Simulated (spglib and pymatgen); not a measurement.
Space group P2₁/c (No. 14); a = 5.849 Å, b = 5.961 Å, c = 10.161 Å, α = γ = 90.00°, β = 124.91°

```tsv
atom	site	symmetry	x	y	z
Sr	4e	1	0.2423	0.4598	0.2519
Tb	2d	-1	0.5000	0.0000	0.5000
Ta	2a	-1	0.0000	0.0000	0.0000
O	4e	1	0.3174	0.0281	0.2336
O	4e	1	0.1438	0.2259	0.4516
O	4e	1	0.7660	0.1945	0.0413
```

Do the factor-group analysis of the Γ-point phonons.

Point group 2/m, 20 atoms in the primitive cell, 60 modes. Γ = 12Ag + 12Bg + 18Au + 18Bu. Acoustic: Au + 2Bu. IR active: 17Au + 16Bu. Raman active: 12Ag + 12Bg. Silent: none. (Labels as in phonopy's character tables, standard setting.)

Coordinates from mp-1208756 of the Materials Project (computed, not measured). (spglib and pymatgen; tolerance 0.01 Å.)
